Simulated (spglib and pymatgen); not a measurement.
The cell below is in an arbitrary setting: basis, origin, orientation and order of atoms are not standard.

```yaml
crystal:
  lattice:
    - [0.50514, -4.06677, -0.43556]
    - [3.03801, -4.10031, 2.81512]
    - [-7.32138, -5.69025, 5.64597]
  atoms:
    - { symbol: Ce, position: [0.39594, 0.15559, 0.29177] }
    - { symbol: Ce, position: [0.88804, 0.65559, 0.79967] }
    - { symbol: Co, position: [0.14199, 0.15559, 0.04572] }
    - { symbol: Co, position: [0.64199, 0.15559, 0.54572] }
    - { symbol: Co, position: [0.14199, 0.65559, 0.04572] }
    - { symbol: Ge, position: [0.01710, 0.15559, 0.67061] }
    - { symbol: Ge, position: [0.75587, 0.15559, 0.93184] }
    - { symbol: Ge, position: [0.52811, 0.65559, 0.15960] }
    - { symbol: Ge, position: [0.26688, 0.65559, 0.42083] }
    - { symbol: Ru, position: [0.64199, 0.65559, 0.54572] }
```

Problem. Determine the space group and list the independent atoms.

Solution. Tetragonal, point group -42m, Pearson symbol tP10; the primitive cell holds 10 atoms. Sites, in one of the equivalent choices of origin:

Space group P-4m2 (No. 115); a = 4.121 Å, b = 4.121 Å, c = 10.044 Å, α = 90.00°, β = 90.00°, γ = 90.00°

```
atom  site  symmetry       x       y       z
----  ----  --------  ------  ------  ------
Ce      2g      2mm.  0.0000  0.5000  0.2540
Co      1d      -4m2  0.0000  0.0000  0.5000
Co      1a      -4m2  0.0000  0.0000  0.0000
Co      1c      -4m2  0.5000  0.5000  0.5000
Ge      2g      2mm.  0.5000  0.0000  0.1249
Ge      2g      2mm.  0.5000  0.0000  0.3861
Ru      1b      -4m2  0.5000  0.5000  0.0000
```

Coordinates from mp-1227098 of the Materials Project (computed, not measured). By spglib and pymatgen, symprec 0.01 Å.
